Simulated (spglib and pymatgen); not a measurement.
```cif
data_La4Se12Yb4
_chemical_formula_sum 'La4 Yb4 Se12'
_space_group_name_H-M_alt 'Cmcm'
_space_group_IT_number 63
_space_group_name_Hall '-C 2c 2'
_cell_length_a 4.20440
_cell_length_b 14.56147
_cell_length_c 9.30071
_cell_angle_alpha 90.000
_cell_angle_beta 90.000
_cell_angle_gamma 90.000
loop_
_atom_site_label
_atom_site_type_symbol
_atom_site_symmetry_multiplicity
_atom_site_Wyckoff_symbol
_atom_site_fract_x
_atom_site_fract_y
_atom_site_fract_z
_atom_site_occupancy
La1 La 4 c 0.00000 0.25022 0.75000 1
Yb1 Yb 4 a 0.00000 0.00000 0.00000 1
Se1 Se 4 c 0.00000 0.10828 0.25000 1
Se2 Se 8 f 0.00000 0.36109 0.07779 1
```

Problem. Do the factor-group analysis of the Γ-point phonons.

Solution. Point group mmm, 10 atoms in the primitive cell, 30 modes. Γ = 4Ag + 3B1g + B2g + 4B3g + 2Au + 6B1u + 6B2u + 4B3u. Acoustic: B1u + B2u + B3u. IR active: 5B1u + 5B2u + 3B3u. Raman active: 4Ag + 3B1g + B2g + 4B3g. Silent: 2Au. (Labels as in phonopy's character tables, standard setting.)

Problem. Which tensor components does the point group allow?

Solution. 
| Item | Value |
|---|---|
| Point group | mmm |
| Centre of inversion | yes |
| Chiral (Sohncke) group | no |
| Spontaneous polarisation | forbidden |
| Dielectric tensor | 3 independent; non-zero ε11, ε22, ε33 |
| Piezoelectric tensor | all zero |
| Elastic tensor | 9 independent; non-zero C11, C12, C13, C22, C23, C33, C44, C55, C66 |

(Cartesian frame: a along x, b in the xy plane; Voigt indices.)

Coordinates from mp-11784 of the Materials Project (computed, not measured). (spglib and pymatgen; tolerance 0.01 Å.)
